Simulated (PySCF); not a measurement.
Gas-phase reaction: SiCl3F + F2 ⇌ SiF3 + 3 Cl

Computed with PySCF and rigid-rotor harmonic-oscillator thermochemistry at 1 bar. † marks an energy on the PBE0/def2-TZVP geometry and frequencies; other levels use their own. MP2 freezes the core. 6-31G* has spherical d functions here. Open shells (unrestricted): SiF3 (multiplicity 2), Cl (multiplicity 2, electronic degeneracy 6); the rest are closed-shell singlets. Spin-orbit splitting is ignored; it lowers the true energy and changes the entropy of Cl. B3LYP is the form with VWN-RPA correlation. MP2 isn't extrapolated to the basis-set limit; its ΔH°(298 K) is 224.3 kJ in def2-SVP and 260.7 kJ in def2-TZVPP. The harmonic model lacks anharmonicity and excited electronic states, which grow with temperature; levels with a mode under 35 cm⁻¹ are left out.

ΔH° and ΔS° at 298 K: B3LYP/6-31G* 228 kJ, 254 J/K; BLYP/def2-TZVP† 237 kJ, 254 J/K; HF/6-31G* -70 kJ, 256 J/K; MP2/def2-SVP† 224 kJ, 254 J/K.

### Question
With the heat capacities included, give log10 K (1 bar) at 500, 800, 1000, 1200, 1600 K from B3LYP/6-31G*, BLYP/def2-TZVP†, HF/6-31G*, MP2/def2-SVP†.

### Answer
```csv
T (K),B3LYP/6-31G*,BLYP/def2-TZVP†,HF/6-31G*,MP2/def2-SVP†
500,-10.5,-11.5,20.7,-10.1
800,-1.5,-2.1,18.0,-1.3
1000,1.4,1.0,17.1,1.6
1200,3.4,3.1,16.5,3.6
1600,5.9,5.6,15.8,6.1
```
